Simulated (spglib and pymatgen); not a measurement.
Film: K2NiF4, I4/mmm (No. 139), a = b = 4.0021 Å, c = 12.9996 Å, α = β = γ = 90.00°.

Substrate: Pt, Fm-3m (No. 225), a = b = c = 3.9432 Å, α = β = γ = 90.00°; face (001).

Problem. How well do low-index faces of K2NiF4 match Pt (001)? Give a small common cell within about 3 % in length and 1 % in angle.

Solution. This is not unique; one that fits is lattice matching after Zur and McGill, cells up to 250 Å², about 3 % in length and 1 % in angle, strain as put on the film; geometry alone, chemistry at the interface ignored.

```
film face  film meshes  substrate meshes  area (Å²)  side 1 (Å)  side 2 (Å)  angle (°)  strain 1 (%)  strain 2 (%)
---------  -----------  ----------------  ---------  ----------  ----------  ---------  ------------  ------------
(001)                1                 2       15.5        3.94        3.94       90.0          -1.5          -1.5
(100)                3                20      155.5        3.94       39.43       90.0          -1.5          +1.1
(110)                3                14      108.8        5.58       19.72       81.9          -1.5          +0.1
(101)                4                14      108.8        3.94       27.60       90.0          -1.5          +1.5
```

Pt: Coordinates from mp-126 of the Materials Project (computed, not measured).

Coordinates from mp-556546 of the Materials Project (computed, not measured). By spglib and pymatgen, symprec 0.01 Å.
